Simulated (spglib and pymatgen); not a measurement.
```
CELL_PARAMETERS angstrom
      7.75351     0.00000     0.00000
     -3.87676     6.71474     0.00000
      0.00000     0.00000     4.06397
ATOMIC_POSITIONS crystal
  Sm 0.40602 0.40602 0.50000
  Sm 0.00000 0.59398 0.50000
  Sm 0.59398 0.00000 0.50000
  Pd 0.66667 0.33333 0.00000
  Pd 0.33333 0.66667 0.00000
  Pd 0.00000 0.00000 0.50000
  Pb 0.73973 0.73973 0.00000
  Pb 0.00000 0.26027 0.00000
  Pb 0.26027 0.00000 0.00000
```

Question: Write the same structure as an XYZ file.

Answer: 
```xyz
9
Lattice="7.7535 0.0000 0.0000 -3.8768 6.7147 0.0000 0.0000 0.0000 4.0640" Properties=species:S:1:pos:R:3 pbc="T T T"
Sm     1.5740     2.7263     2.0320
Sm    -2.3027     3.9884     2.0320
Sm     4.6054     0.0000     2.0320
Pd     3.8768     2.2382     0.0000
Pd     0.0000     4.4765     0.0000
Pd     0.0000     0.0000     2.0320
Pb     2.8678     4.9671     0.0000
Pb    -1.0090     1.7476     0.0000
Pb     2.0180     0.0000     0.0000
```

Structure: Materials Project mp-1079245, relaxed with DFT. By spglib and pymatgen, symprec 0.01 Å.
